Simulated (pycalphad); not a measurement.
An equivalent pycalphad script:

```python
from pycalphad import Database, equilibrium, calculate, variables as v
import numpy as np
db = Database('COST507.tdb')
comps = ['TA', 'AL', 'VA']
phases = ['AL3M_D022', 'AL3TA2_H', 'AL3TA2_L', 'BCC_A2', 'FCC_A1', 'LIQUID', 'SIGMA']
eq = equilibrium(db, comps, phases, {v.X('AL'): 0.0054, v.T: np.arange(3050, 499, -75), v.P: 101325, v.N: 1}, output=['HM', 'SM'])
```

All values are pycalphad results on the COST 507 light-alloy database (1999) (1 atm), not direct measurements. No gas phase is included, though pure Al would boil below 3050 K. The database dates from 1999; later assessments differ in places, in temperatures and in the compounds included. Phase fractions are per mole of atoms.

Results at three of the temperatures:

```
T = 1550.00 K, P = 101325 Pa, N = 1 mol of atoms
G = -99261 J/mol, H = 34269 J/mol, S = 86.15 J/(mol K)  (SER reference)
chemical potentials (J/mol): Ta -98888, Al -167981
phase             fraction      x(Ta)      x(Al)
BCC_A2              1.0000     0.9946     0.0054
```

```
T = 1400.00 K, P = 101325 Pa, N = 1 mol of atoms
G = -86559 J/mol, H = 29878 J/mol, S = 83.17 J/(mol K)  (SER reference)
chemical potentials (J/mol): Ta -86193, Al -153994
phase             fraction      x(Ta)      x(Al)
BCC_A2              1.0000     0.9946     0.0054
```

```
T = 875.00 K, P = 101325 Pa, N = 1 mol of atoms
G = -46151 J/mol, H = 14963 J/mol, S = 69.84 J/(mol K)  (SER reference)
chemical potentials (J/mol): Ta -45807, Al -109551
phase             fraction      x(Ta)      x(Al)
BCC_A2              1.0000     0.9946     0.0054
```

Changes of the phase set, refined by bisection:

```
T (K)  phases above  phases below
-----  ------------  ------------
775.7           bcc   bcc + SIGMA
```

Database names, with the compositions (at.%) that they take in these runs: SIGMA: Ta 73 Al 27. BCC_A2 is bcc.
